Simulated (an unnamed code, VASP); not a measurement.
# Cross-check of Be2SnCl between VASP and the unnamed code

Wanted: the spread between two codes on one cell, functional and k mesh. The cell is invented: other elements were put on sites of a known structure type. It may not be a known or stable phase. The cell comes out of the VASP series on this material, whose earlier steps may have relaxed, scaled or displaced it; both programs get it as it stands.

Calculated with the unnamed code; plane waves, with VASP 6.6.1 beside it; band structure at r2SCAN, single point at r2SCAN and electric field gradients at r2SCAN.

## Step 1: The starting structure

Symmetry: R-3m, No. 166, trigonal system. Conventional cell: a = 3.484 Å, b = 3.484 Å, c = 19.676 Å, α = 90.00°, β = 90.00°, γ = 120.00°. Be has 3 Sn at 2.55 Å nearest. Nearest to Sn lie 6 Be at 2.55 Å. Cl has 6 Be at 2.64 Å nearest. Farther neighbours and most contacts between anions are not listed.

## Step 2: unnamed code: band structure, r2SCAN

The unnamed code runs on its default PAW (the set named soft_2) files.

Levels along a path test the potential and the projectors away from the mesh points.

input.yaml

```yaml
crystal:
  lattice:
    - [1.741844281, 1.0056542674, 6.5586800451]
    - [-1.741844281, 1.0056542674, 6.5586800451]
    - [0.0, -2.0113085246, 6.558680045]
  atoms:
    - { symbol: Be, position: [0.2464858878, 0.2464858878, 0.2464858878] }
    - { symbol: Be, position: [0.7535141122, 0.7535141122, 0.7535141122] }
    - { symbol: Sn, position: [0.5, 0.5, 0.5] }
    - { symbol: Cl, position: [0.0, 0.0, 0.0] }
hamiltonian:
  xc: r2scan
  pseudopotentials: { kind: paw }
kpoints:
  mp_grid: { grid: [8, 8, 8] }
  band_path:
    path:
      - [0.0, 0.0, 0.0]
      - [0.13333, 0.0, 0.0]
      - [0.3, 0.0, 0.0]
      - [0.46667, 0.0, 0.0]
      - [0.5, 0.03647, -0.03647]
      - [0.5, 0.09725, -0.09725]
      - [0.5, 0.15803, -0.15803]
      - [0.7753, 0.5, 0.2247]
      - [0.66942, 0.5, 0.33058]
      - [0.56353, 0.5, 0.43647]
      - [0.46667, 0.46667, 0.46667]
      - [0.3, 0.3, 0.3]
      - [0.13333, 0.13333, 0.13333]
      - [0.0, 0.0, 0.0]
      - [0.11372, 0.0, -0.11372]
      - [0.2047, 0.0, -0.2047]
      - [0.31843, 0.0, -0.31843]
      - [0.62706, 0.37294, 0.0]
      - [0.57412, 0.42588, 0.0]
      - [0.52118, 0.47882, 0.0]
      - [0.52118, 0.52118, 0.02431]
      - [0.57412, 0.57412, 0.08509]
      - [0.62706, 0.62706, 0.14587]
      - [0.64824, 0.64824, 0.20352]
      - [0.5953, 0.5953, 0.3094]
      - [0.54235, 0.54235, 0.41529]
      - [0.5, 0.0, 0.0]
      - [0.60589, 0.11372, 0.11372]
      - [0.71177, 0.22745, 0.22745]
      - [0.81766, 0.34117, 0.34117]
    npoints: 1
scf:
  occupations: { method: fermi_dirac, width: 0.05 }
  n_extra_bands: 8
output:
  forces: true
  stress: true
  eigenvalues: true
```

The run is started by

```sh
> dft run input.yaml --threads 2 --pin off --max-ram 4608MiB --backend cpu --events-out ev --progress --plain --runs-dir out
```

Numbers of over 12 decimals in the logs are rounded to 6 here.

The program printed:

```text
basis.fft_grid_basis auto: the FFT boxes are laid along the combinations [[1, 0, -1], [0, 1, -1], [0, 0, 1]] of the cell's own vectors, 3.484, 3.484 and 6.860 Å long. The dense box has 27×27×54 points. Along the cell's own vectors, as sized, it would have 54×54×54, 4.00 times as many. Of the 12 symmetry operations that the crystal satisfies within crystal.symmetry.tolerance (time reversal apart; of a slab, those that [...]
scf.n_extra_bands = 8 over 13 filled bands (N_el = 25.0): the run solves 21 bands
Engine: dft, aarch64-unknown-linux-gnu
Pseudopotentials: kind: paw
Pseudopotential: Be, paw, valence charge 2, recommended cutoff 500 eV (meta_gga), Be.paw
Pseudopotential: Sn, paw, valence charge 14, recommended cutoff 500 eV (meta_gga), Sn.paw
Pseudopotential: Cl, paw, valence charge 7, recommended cutoff 500 eV (meta_gga), Cl.paw
Functional definition: r2SCAN
  parameter k0 = 0.174
  parameter k1 = 0.065
  parameter a1 = 4.9479
  exchange = r2scan_x(k0 = k0, k1 = k1, a1 = a1)
  correlation = r2scan_c
Crystal: 4 atoms, lattice volume = 68.933 Å³
Basis set: ecut = 500 eV, 1739 PW (Γ), FFT grids on a1−a3, a2−a3, a3, exchange–correlation on 108×108×216 points (64 copies of the dense FFT grid, shifted against one another)
Bands: 21, of which v1, the nominal top of the filled ones, is band 13 counted from 1 (12 counted from 0)
Symmetry: 12 space group operations
Space group: R-3m (ITA 166), of the structure as read, at distance tolerance 4.1e-5 Å
k-points: 65 of 512
Non-local potential: Be, projectors of the file, l = 0: 2, l = 1: 2, l = 2: 1
Non-local potential: Sn, projectors of the file, l = 0: 2, l = 1: 2, l = 2: 2, l = 3: 2
Non-local potential: Cl, projectors of the file, l = 0: 2, l = 1: 2, l = 2: 2
PAW form: soft (Blöchl's): semilocal exchange-correlation on the pseudo side does not see the compensation charge
PAW frozen core: Be, regenerated for the run's functional (the file was generated under x = pbe(κ = 0.804, μ = 0.219515), c = pbe(β = 0.066725))
PAW frozen core: Sn, regenerated for the run's functional (the file was generated under x = pbe(κ = 0.804, μ = 0.219515), c = pbe(β = 0.066725))
PAW frozen core: Cl, regenerated for the run's functional (the file was generated under x = pbe(κ = 0.804, μ = 0.219515), c = pbe(β = 0.066725))
PAW one-centre angular grid: Be, 302 points (default); XC on 255 of its mesh's 2635 points in the sphere
PAW one-centre angular grid: Sn, 590 points (default); XC on 249 of its mesh's 2787 points in the sphere
PAW one-centre angular grid: Cl, 302 points (default); XC on 160 Gauss nodes
Initial density: superposition of atomic densities (neutral atoms: chi_scale 0, normalization atom), corrected by the library's trained network
Initial wavefunctions: pseudopotential atomic-orbital guess
Functional: x = r2scan, c = r2scan; τ floored in thin density (d = 2e-4 eV/Å³)
SCF iter   1: F=—  HF=-7307.573164 eV  |F-HF|=—  |Δ(HF+E_count)|=         —  Δρ=6.17e-3  dr2=5.65e-2  dr2_τ=2.04e-2  ethr=1.77e-3  ⟨swp⟩=6.8  Hψ=7227  notcnv=0  defer=41
preconditioner: auto → Kerker (q_TF=auto, 2.304 Å⁻¹)  [metal: Δε(μ)=0.012 eV  Ē_g=18.093 eV  σ=0.050 eV  W_gap=0.06  n_scr=16 (ndim 8)  ℏωp=22.4 eV  f_vac=0.000  D(μ)=1.44/eV (n_scr^D=4)]
SCF iter   2: F=—  HF=-7307.640879 eV  |F-HF|=—  |Δ(HF+E_count)|=   6.77e-2  Δρ=4.24e-3  dr2=3.81e-2  dr2_τ=1.10e-4  ethr=2.26e-4  ⟨swp⟩=2.2  Hψ=2762  notcnv=0  defer=170
SCF iter   3: F=—  HF=-7307.636665 eV  |F-HF|=—  |Δ(HF+E_count)|=   4.21e-3  Δρ=1.18e-3  dr2=4.16e-3  dr2_τ=1.30e-4  ethr=1.52e-4  ⟨swp⟩=2.0  Hψ=1702  notcnv=0  defer=170
SCF iter   4: F=—  HF=-7307.636618 eV  |F-HF|=—  |Δ(HF+E_count)|=   4.68e-5  Δρ=6.56e-4  dr2=5.17e-4  dr2_τ=3.80e-6  ethr=1.66e-5  ⟨swp⟩=2.5  Hψ=1842  notcnv=0  defer=170
SCF iter   5: F=—  HF=-7307.636809 eV  |F-HF|=—  |Δ(HF+E_count)|=   1.91e-4  Δρ=2.12e-4  dr2=1.61e-4  dr2_τ=9.72e-7  ethr=2.07e-6  ⟨swp⟩=2.0  Hψ=1585  notcnv=0  defer=170
SCF iter   6: F=—  HF=-7307.636786 eV  |F-HF|=—  |Δ(HF+E_count)|=   2.31e-5  Δρ=4.86e-5  dr2=3.83e-6  dr2_τ=1.06e-7  ethr=6.42e-7  ⟨swp⟩=2.4  Hψ=1495  notcnv=0  defer=170
SCF iter   7: F=—  HF=-7307.636782 eV  |F-HF|=—  |Δ(HF+E_count)|=   3.60e-6  Δρ=1.38e-5  dr2=1.74e-7  dr2_τ=1.01e-8  ethr=1.53e-8  ⟨swp⟩=2.6  Hψ=1781  notcnv=0  defer=170
SCF iter   8: F=-7307.636783 eV  HF=-7307.636783 eV  |F-HF|=5.87e-9  |Δ(HF+E_count)|=   1.17e-7  Δρ=3.84e-6  dr2=1.15e-8  dr2_τ=9.85e-10  ethr=4.00e-10  ⟨swp⟩=10.0  Hψ=7216  notcnv=0
SCF 1 converged in 8 iterations: F = -7307.636783 eV  dr2 = 1.15e-8
  greatest PAW one-centre occupation: 0.990 electrons in one spin orbital (limit 2), on the Sn atom at site 2 (counted from 0), in its partial waves of l = 2
NSCF: frozen V_eff on 30 k-points
SCF converged after 8 iterations
Free energy (F): -7307.636783 eV
Harris-Foulkes:  -7307.636783 eV  (|F-HF|=5.87e-9)
Internal energy: -7307.625282 eV  (E = F + TS)
E sigma→0 (E₀):  -7307.631032 eV
Entropy (-TS):   -0.011501 eV (-2.875 meV/atom)
Fermi energy:    8.547693 eV
--- Per-component energies (eV) ---
  E_band       = -112.097325
  E_kinetic    = 381.790966
  E_local      = -1357.733006  (includes V_loc(G=0)·N_el)
  E_nonlocal   = 4.642336
  E_hartree    = 743.713209
  E_xc         = -513.320811
  E_vxc        = -279.522202  (∫ρ·V_xc dr)
  E_paw        = -4948.771318  (= ΣΔE_a)
  E_vpaw       = -364.003264  (= ΣTr[D̂ρ^β])
  E_aug_tail   = 0.000037  (compensation charges beyond the density's cutoff)
  E_vtau       = 15.302710  (kinetic-family band-sum trace: ∫τ·v_τ [+ j·A + Jᵃ·Aᵃ] dr)
  E_ewald      = -1618.521554
  E_core_change = 0.574859  (= ΣΔE_core)
  E_smearing   = -0.011501  (= −TS)
  E_closure    = -0.000000  (closes the sum)
  Σ components = -7307.636783   (vs F -7307.636783, Δ=0.00e0)
--- Forces (eV/Å), atoms counted from 1 ---
  atom   1  Be    -0.00000000    -0.00000000    -0.12550171
  atom   2  Be     0.00000000     0.00000000     0.12550171
  atom   3  Sn     0.00000000     0.00000000    -0.00000000
  atom   4  Cl    -0.00000000    -0.00000000     0.00000000
  max |Σ_I F_I| component: 1.85e-17 eV/Å
--- Stress (GPa, compression-positive) ---
        0.405720      -0.000000      -0.000000
       -0.000000       0.405720      -0.000000
       -0.000000      -0.000000      -0.924984
  P = ⅓ Tr σ = -0.0378 GPa (-0.378 kbar)
--- Band table (eV; the first three rows and the last of 65) ---
  k-point 0: bands = [... 9 lower, 3.7979, 5.5527, 8.7635, 12.1996, 12.1996, 12.4218, 12.4218, 14.0162, ... 4 higher]
  k-point 1: bands = [... 9 lower, 3.6749, 5.6179, 9.3530, 10.1437, 11.0668, 12.4295, 13.1150, 13.3041, ... 4 higher]
  k-point 2: bands = [... 9 lower, 3.3998, 5.6654, 7.4058, 9.8725, 10.1210, 11.2082, 12.1899, 13.3470, ... 4 higher]
  k-point 64: bands = [... 9 lower, 3.7975, 3.7975, 10.5437, 11.7208, 11.7208, 12.3203, 13.4532, 13.4532, ... 4 higher]
```

It took 8.7 s on 2 threads of Arm Neoverse V1, shared host; peak memory 0.58 GiB.

Reading the cycles: dr2 is the Hartree energy of the density residual (eV), the measure of convergence; HF is the Harris–Foulkes estimate of the energy, which meets the free energy F at convergence.

## Step 3: VASP: band structure, r2SCAN

The same cell, functional, mesh and smearing now go to VASP, with its own data sets and cutoff.

Lines of VASP's logs that name or quote its potential files are left out.

INCAR

```
SYSTEM = Be2SnCl
PREC = Accurate
ENCUT = 400
EDIFF = 1E-06
NELM = 100
ISMEAR = -1
SIGMA = 0.05
LREAL = .FALSE.
ALGO = Normal
METAGGA = R2SCAN
LASPH = .TRUE.
NBANDS = 26
LORBIT = 11
LWAVE = .FALSE.
LCHARG = .FALSE.
KPAR = 2
```

POSCAR

```
Be2SnCl
1.0
    1.7418442810      1.0056542674      6.5586800451
   -1.7418442810      1.0056542674      6.5586800451
    0.0000000000     -2.0113085246      6.5586800450
Be Sn Cl
2 1 1
Direct
    0.2464858878      0.2464858878      0.2464858878
    0.7535141122      0.7535141122      0.7535141122
    0.5000000000      0.5000000000      0.5000000000
    0.0000000000      0.0000000000      0.0000000000
```

KPOINTS

```
Automatic mesh
0
Gamma
8 8 8
0 0 0
```

KPOINTS_OPT

```
Line mode
16
Line-mode
Reciprocal
  0.00000000   0.00000000   0.00000000 GAMMA
  0.50000000   0.00000000   0.00000000 L

  0.50000000   0.00000000   0.00000000 L
  0.50000000   0.18234043  -0.18234043 B1

  0.81765957   0.50000000   0.18234043 B
  0.50000000   0.50000000   0.50000000 Z

  0.50000000   0.50000000   0.50000000 Z
  0.00000000   0.00000000   0.00000000 GAMMA

  0.00000000   0.00000000   0.00000000 GAMMA
  0.34117021   0.00000000  -0.34117021 X

  0.65882979   0.34117021   0.00000000 Q
  0.50000000   0.50000000   0.00000000 F

  0.50000000   0.50000000   0.00000000 F
  0.65882979   0.65882979   0.18234043 P1

  0.65882979   0.65882979   0.18234043 P1
  0.50000000   0.50000000   0.50000000 Z

  0.50000000   0.00000000   0.00000000 L
  0.81765957   0.34117021   0.34117021 P
```

The projector-augmented-wave data sets are Be, Sn_d and Cl (PBE family, release 64).

The run is started by

```sh
> mpirun -np 2 vasp_std
```

The program printed:

```text
[banner, memory and clock lines left out]
running    2 mpi-ranks, on    1 nodes
 distrk:  each k-point on    1 cores,    2 groups
 distr:  one band on    1 cores,    1 groups

 POSCAR found type information on POSCAR BeSnCl
 POSCAR found :  3 types and       4 ions
|                                                                             |
|               ----> ADVICE to this user running VASP <----                  |
|                                                                             |
|     You enforced a specific xc type in the INCAR file but a different       |
|     [... a line on the potential file left out ...]
|     I HOPE YOU KNOW WHAT YOU ARE DOING!                                     |
|                                                                             |

 LDA part: xc-table for (None), standard interpolation
 POSCAR, INCAR and KPOINTS ok, starting setup
 FFT: planning ... GRIDC
 FFT: planning ... GRID_SOFT
 FFT: planning ... GRID
 WAVECAR not read
 entering main loop
       N       E                     dE             d eps       ncg     rms          rms(c)
DAV:   1     0.135634525876E+03    0.13563E+03   -0.96826E+03  3642   0.960E+02
DAV:   2    -0.220164849147E+02   -0.15765E+03   -0.14632E+03  3558   0.299E+02
DAV:   3    -0.423352083867E+02   -0.20319E+02   -0.19940E+02  4282   0.876E+01
DAV:   4    -0.429843929871E+02   -0.64918E+00   -0.64824E+00  4048   0.165E+01
DAV:   5    -0.429987678374E+02   -0.14375E-01   -0.14373E-01  4650   0.265E+00    0.639E+00
DAV:   6    -0.382594534273E+02    0.47393E+01   -0.89051E-01  4184   0.870E+00    0.382E+00
DAV:   7    -0.382376072035E+02    0.21846E-01   -0.24127E-01  4554   0.266E+00    0.121E+00
DAV:   8    -0.382459866726E+02   -0.83795E-02   -0.59303E-02  4074   0.155E+00    0.483E-01
DAV:   9    -0.382476666882E+02   -0.16800E-02   -0.58257E-03  4474   0.558E-01    0.120E-01
DAV:  10    -0.382477288010E+02   -0.62113E-04   -0.31604E-04  4534   0.135E-01    0.829E-02
DAV:  11    -0.382477923835E+02   -0.63582E-04   -0.14443E-04  4438   0.102E-01    0.266E-02
DAV:  12    -0.382478092539E+02   -0.16870E-04   -0.33596E-05  3958   0.304E-02    0.136E-02
DAV:  13    -0.382478078804E+02    0.13734E-05   -0.46401E-06  4644   0.199E-02    0.321E-03
DAV:  14    -0.382478075389E+02    0.34152E-06   -0.82906E-07  2160   0.667E-03
   1 F= -.38247808E+02 E0= -.38242063E+02  d E =-.114900E-01
 Start KPOINTS_OPT (optional k-point list driver)
k-point batch [1-65\144]
       N       E                     dE             ncg
DAV:   1     0.165277130610E+04   -0.26122E+05     3640
DAV:   2    -0.873493961966E+04   -0.10388E+05     3582
DAV:   3    -0.100803007288E+05   -0.13454E+04     4306
DAV:   4    -0.101227065069E+05   -0.42406E+02     4050
DAV:   5    -0.101236453629E+05   -0.93886E+00     4600
DAV:   6    -0.101236815292E+05   -0.36166E-01     4440
DAV:   7    -0.101236830262E+05   -0.14969E-02     5000
DAV:   8    -0.101236830452E+05   -0.18998E-04     3438
DAV:   9    -0.101236830463E+05   -0.11737E-05     3176
DAV:  10    -0.101236830465E+05   -0.20493E-06     2414
[...]
k-point batch [131-144\144]
       N       E                     dE             ncg
DAV:   1     0.350254407082E+05   -0.10464E+05      780
DAV:   2     0.328294044589E+05   -0.21960E+04      784
DAV:   3     0.325622278825E+05   -0.26718E+03      912
DAV:   4     0.325542446710E+05   -0.79832E+01      848
DAV:   5     0.325540579857E+05   -0.18669E+00     1078
DAV:   6     0.325540514679E+05   -0.65178E-02      960
DAV:   7     0.325540510868E+05   -0.38110E-03     1186
DAV:   8     0.325540510846E+05   -0.21983E-05      776
DAV:   9     0.325540510845E+05   -0.65469E-07      782
```

Parts of OUTCAR (step 3):

```text
ion  position               nearest neighbor table
   1  0.246  0.246  0.246-   3 2.55   3 2.55   3 2.55
   2  0.754  0.754  0.754-   3 2.55   3 2.55   3 2.55
   3  0.500  0.500  0.500-   1 2.55   2 2.55   1 2.55   1 2.55   2 2.55   2 2.55
   4  0.000  0.000  0.000-

  LATTYP: Found a trigonal (rhomboedric) cell.
 ALAT       =     6.8601491193
 COS(alpha) =     0.8710618196

 Subroutine GETGRP returns: Found 12 space group operations
 (whereof 12 operations were pure point group operations)

The static configuration has the point symmetry D_3d.

 Found     65 irreducible k-points:

   k-points           NKPTS =     65   k-points in BZ     NKDIM =     65   number of bands    NBANDS=     26

   dimension x,y,z NGX =    48 NGY =   48 NGZ =   48
   dimension x,y,z NGXF=    96 NGYF=   96 NGZF=   96

   ENCUT  =  400.0 eV  29.40 Ry    5.42 a.u.  11.19 11.19 11.19*2*pi/ulx,y,z

   NELECT =      25.0000    total number of electrons

 k-points in reciprocal lattice and weights: Automatic mesh
   0.00000000  0.00000000  0.00000000       0.002
   0.12500000  0.00000000 -0.00000000       0.012
   0.25000000  0.00000000 -0.00000000       0.012
   0.37500000 -0.00000000 -0.00000000       0.012
   0.50000000  0.00000000 -0.00000000       0.006
   0.12500000  0.12500000 -0.00000000       0.012
   0.25000000  0.12500000 -0.00000000       0.023
   0.37500000  0.12500000 -0.00000000       0.023
   0.50000000  0.12500000 -0.00000000       0.023
[...]
-0.37500000  0.50000000  0.37500000       0.012
   0.50000000  0.50000000  0.50000000       0.002

 average (electrostatic) potential at core
       1 -35.5513       2 -35.5513       3-105.4239       4 -94.4911

 E-fermi :   6.7796

 k-point     1 :       0.0000    0.0000    0.0000
  band No.  band energies     occupation
    ...
      7      -4.2453      2.00000
      8      -1.5879      2.00000
      9       2.0226      2.00000
     10       2.0226      2.00000
     11       3.7803      2.00000
     12       6.9854      0.03210
     13      10.4260      0.00000
     14      10.4260      0.00000
     15      10.6700      0.00000
     16      10.6700      0.00000
    ...

 k-point     2 :       0.1250    0.0000   -0.0000
  band No.  band energies     occupation
    ...
      7      -3.9984      2.00000
      8      -1.3855      2.00000
      9       1.3814      2.00000
     10       1.8998      2.00000
     11       3.8458      2.00000
     12       7.5747      0.00000
     13       8.3756      0.00000
     14       9.2993      0.00000
     15      10.6667      0.00000
     16      11.3539      0.00000
    ...

 k-point     3 :       0.2500    0.0000   -0.0000
  band No.  band energies     occupation
    ...
      8      -0.8275      2.00000
      9       0.2046      2.00000
     10       1.6253      2.00000
     11       3.8943      2.00000
     12       5.6358      2.00000
     13       8.1044      0.00000
     14       8.3489      0.00000
     15       9.4418      0.00000
     16      10.4281      0.00000
     17      11.5755      0.00000
    ...

  Total        0.1724742      0.1724742     -0.4184099      0.0000000     -0.0000000      0.0000000
  in kB        4.0087502      4.0087502     -9.7249375      0.0000000     -0.0000000      0.0000000
  external PRESSURE =      -0.5691457 kB  Pullay stress =       0.0000000 kB

  energy-cutoff  :      400.00
  volume of cell :       68.93
      direct lattice vectors                 reciprocal lattice vectors
     1.741844281  1.005654267  6.558680045     0.287052066  0.165729588  0.050823234
    -1.741844281  1.005654267  6.558680045    -0.287052066  0.165729588  0.050823234
     0.000000000 -2.011308525  6.558680045     0.000000000 -0.331459176  0.050823235

 POSITION                                       TOTAL-FORCE (eV/Angst)
 -----------------------------------------------------------------------------------
      0.00000      0.00000      4.84987         0.000000     -0.000000     -0.133436
      0.00000      0.00000     14.82617         0.000000      0.000000      0.133436
      0.00000      0.00000      9.83802         0.000000     -0.000000     -0.000000
      0.00000      0.00000      0.00000         0.000000     -0.000000     -0.000000
 -----------------------------------------------------------------------------------
    total drift:                                0.000000      0.000000     -0.000000

  FREE ENERGIE OF THE ION-ELECTRON SYSTEM (eV)
  ---------------------------------------------------
  free  energy   TOTEN  =       -38.2478075389 eV

  energy  without entropy=      -38.2363175083  energy(sigma->0) =      -38.24206252

 total charge
# of ion       s       p       d       tot
------------------------------------------
    1        0.384   0.378   0.000   0.762
    2        0.384   0.378   0.000   0.762
    3        1.134   1.403   9.981  12.518
    4        1.615   3.510   0.000   5.125
--------------------------------------------------
tot          3.517   5.669   9.981  19.167

[... 3 further parts left out ...]
```

The run ends at a pressure of -0.06 GPa, with forces up to 0.13 eV/Å.

## Step 4: Comparison

Known differences besides the PAW data sets themselves: VASP keeps PBE cores, the unnamed code makes them for the functional; the cutoff is 500 eV in the unnamed code and 400 eV in VASP. Total energies have different zeros and are not compared.

The two programs side by side:

```
      quantity  unnamed  VASP  difference
pressure (GPa)   -0.04  -0.06       +0.02
```

Forces (eV/Å; atoms numbered as in POSCAR):

```
atom       unnamed x, y, z          VASP x, y, z
 Be1  0.000, 0.000, -0.126  0.000, 0.000, -0.133
 Be2   0.000, 0.000, 0.126   0.000, 0.000, 0.133
 Sn3   0.000, 0.000, 0.000   0.000, 0.000, 0.000
 Cl4   0.000, 0.000, 0.000   0.000, 0.000, 0.000
```

The forces differ by 3.2 meV/Å r.m.s., which is 5.9 % of the r.m.s. force of 0.05 eV/Å (both taken over all components). Levels from 3 eV below to 2 eV above the Fermi level differ by 4 meV r.m.s. and 12 meV at most; each VASP level is matched to the nearest of the unnamed code, which flatters the figure a little. The unnamed code's pressure holds a Pulay correction of 0.01 GPa; VASP's holds none.

[end of part 1 of 2]

[Lines on the potential files, build, host, timing and source positions are cut from VASP's logs without a mark.]

[Logs are printed without paths, hosts, clocks, repeated set-up lines and the standing remarks that a program may print on its own settings, such as how far it seeks lower states.]

[Hosts, paths, dates, database ids (printed as entryN), source tags and the programs' standing remarks are cut or masked in the printed files.]
